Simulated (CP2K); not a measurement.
4-borylpyridine has these distinct C atoms: C2 (bonded to B and 2 C), C3 (bonded to 2 C and H) and C4 (bonded to C, N and H).

```xyz
13

B     2.2023   -0.1469    0.1568
C     0.6659   -0.0427    0.0525
C     0.0067    1.2009   -0.0398
C    -1.3845    1.2423   -0.1434
N    -2.1618    0.1431   -0.1598
C    -1.5407   -1.0480   -0.0698
C    -0.1565   -1.1885    0.0365
H     2.8724    0.8459    0.1621
H     2.7247   -1.2224    0.2297
H     0.5825    2.1272   -0.0299
H    -1.9103    2.1974   -0.2174
H    -2.1904   -1.9268   -0.0854
H     0.2896   -2.1814    0.1078
```

Their partial C K spectra (CP2K XAS_TDP, all-electron GAPW, PBEh(45%), aug-cc-pVDZ, TDA, GW2X-corrected core level, no relativity) are given in random order, each times the number of alike atoms.

Gaussian full width 0.5 eV, oscillator strength per eV, alike atoms added, rows of zeros left out:

```
E (eV)  curve 1  curve 2  curve 3
285.50    0.008    0.000    0.000
285.75    0.040    0.005    0.000
286.00    0.047    0.057    0.000
286.25    0.014    0.158    0.000
286.50    0.001    0.110    0.000
286.75    0.000    0.019    0.003
287.00    0.000    0.001    0.041
287.25    0.000    0.000    0.153
287.50    0.000    0.000    0.142
287.75    0.000    0.001    0.033
288.00    0.004    0.009    0.002
288.25    0.028    0.029    0.006
288.50    0.054    0.023    0.026
288.75    0.027    0.005    0.029
289.00    0.003    0.000    0.008
289.25    0.000    0.000    0.001
289.75    0.000    0.001    0.000
290.00    0.000    0.009    0.000
290.25    0.000    0.036    0.000
290.50    0.000    0.038    0.001
290.75    0.000    0.010    0.013
291.00    0.000    0.003    0.041
291.25    0.001    0.010    0.034
291.50    0.003    0.013    0.009
291.75    0.006    0.013    0.004
292.00    0.006    0.021    0.011
292.25    0.005    0.022    0.016
292.50    0.008    0.026    0.025
292.75    0.009    0.031    0.023
293.00    0.019    0.022    0.009
293.25    0.020    0.015    0.012
293.50    0.011    0.012    0.028
293.75    0.008    0.023    0.029
294.00    0.018    0.031    0.012
294.25    0.023    0.021    0.008
294.50    0.016    0.013    0.020
294.75    0.015    0.017    0.030
295.00    0.015    0.026    0.029
```

Which curve belongs to which atom?

Curve 1: C2 (bonded to B and 2 C), leading line at 285.90 eV (f = 0.028 an atom), ionisation energy 291.98 eV, term value 6.08 eV. Curve 2: C3 (bonded to 2 C and H), leading line at 286.31 eV (f = 0.044 an atom), ionisation energy 292.32 eV, term value 6.01 eV. Curve 3: C4 (bonded to C, N and H), leading line at 287.36 eV (f = 0.047 an atom), ionisation energy 292.98 eV, term value 5.62 eV. The leading line of an atom is its first one with 35 % of the strongest within 2.5 eV of its lowest line over the strength cut. A line lies at the core ionisation energy, which rises as an atom loses charge to its neighbours or to a π system, less the term value, which is large for a low π* or σ* orbital with weight on that atom.

Run time: 47 s on 2 threads of Arm Neoverse V1, shared host (CP2K, core-level spectrum, PBEh(45%), all-electron, C5H6BN, 13 atoms, basis aug-cc-pVDZ).

[Banner, clock and machine lines of the logs are left out without a mark of their own.]

[Logs are printed without paths, hosts, clocks, repeated set-up lines and the standing remarks that a program may print on its own settings, such as how far it seeks lower states.]

[Hosts, paths, dates, database ids (printed as entryN), source tags and the programs' standing remarks are cut or masked in the printed files.]
